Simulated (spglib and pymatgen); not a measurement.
```cif
data_Co4Fe4Zr4
_chemical_formula_sum 'Zr4 Fe4 Co4'
_space_group_name_H-M_alt 'Imma'
_space_group_IT_number 74
_space_group_name_Hall '-I 2b 2'
_cell_length_a 4.86340
_cell_length_b 5.04298
_cell_length_c 6.96056
_cell_angle_alpha 90.000
_cell_angle_beta 90.000
_cell_angle_gamma 90.000
loop_
_atom_site_label
_atom_site_type_symbol
_atom_site_symmetry_multiplicity
_atom_site_Wyckoff_symbol
_atom_site_fract_x
_atom_site_fract_y
_atom_site_fract_z
_atom_site_occupancy
Zr1 Zr 4 e 0.00000 0.75000 0.12121 1
Fe1 Fe 4 c 0.25000 0.25000 0.25000 1
Co1 Co 4 b 0.00000 0.00000 0.50000 1
```

Task: How many optical modes are there at Γ, of which symmetry, and which show in IR and Raman spectra?

Result: Point group mmm, 6 atoms in the primitive cell, 18 modes. Γ = Ag + B2g + B3g + 2Au + 5B1u + 4B2u + 4B3u. Acoustic: B1u + B2u + B3u. IR active: 4B1u + 3B2u + 3B3u. Raman active: Ag + B2g + B3g. Silent: 2Au. (Labels as in phonopy's character tables, standard setting.)

The structure is the DFT-relaxed one (GGA, GGA+U or r2SCAN) of Materials Project entry mp-1215271. Worked out with spglib and pymatgen to 0.01 Å.
